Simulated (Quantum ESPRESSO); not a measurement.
# Electric field gradients in Ta2O5

```xyz
7
Lattice="3.8414 0.0000 0.0000 0.0000 3.8627 0.0000 -1.8189 0.0000 6.5290" Properties=species:S:1:pos:R:3 pbc="T T T"
Ta     1.0558     0.0000     5.1664
Ta     0.9667     0.0000     1.3625
O      1.0914     1.9314     5.2123
O      0.9311     1.9314     1.3167
O     -0.8547     0.0000     5.6842
O      2.8771     0.0000     0.8447
O      1.0112     0.0000     3.2645
```
The geometry is a computed Materials Project entry, not a measured one. It is Ta2O5 in P2/m; whether this form has been observed was not checked. Stability against distortions was not tested. The run has no spin polarisation.

Principal values are ordered |Vxx| ≤ |Vyy| ≤ |Vzz|, η = (Vxx − Vyy)/Vzz, and C_Q = eQVzz/h is given by its size. Cores are frozen. Against all-electron runs on small test molecules, this scheme's |Vzz| missed by −2 to +6 % on O. Ta had no test against all-electron runs. Spin–orbit coupling is left out, a limit on Ta.

Quadrupole moments taken as inputs (sizes, barn, from the tables of PySCF and pymatgen): ¹⁸¹Ta 3.17, ¹⁷O 0.0256.

Problem. What do the calculations give at each independent site (field gradients by PBE PAW (JTH datasets; density from pw.x of a modified build of Quantum ESPRESSO, gradients reconstructed from it by a script), 22.5 Ha, k-mesh 6×6×4 through Γ)?

Solution. 
```json
[
 {"site": "Ta (atoms 1, 2)", "site symmetry": "m", "Vzz (a.u.)": "-3.809", "η_Q": "0.14", "∣C_Q∣ (MHz)": "2840 (¹⁸¹Ta)"},
 {"site": "O1 (atoms 3, 4)", "site symmetry": "m", "Vzz (a.u.)": "-0.022", "η_Q": "0.08", "∣C_Q∣ (MHz)": "0.13 (¹⁷O)"},
 {"site": "O2 (atoms 5, 6)", "site symmetry": "m", "Vzz (a.u.)": "-0.555", "η_Q": "0.47", "∣C_Q∣ (MHz)": "3.34 (¹⁷O)"},
 {"site": "O3 (atom 7)", "site symmetry": "2/m", "Vzz (a.u.)": "-0.470", "η_Q": "0.06", "∣C_Q∣ (MHz)": "2.83 (¹⁷O)"}
]
```
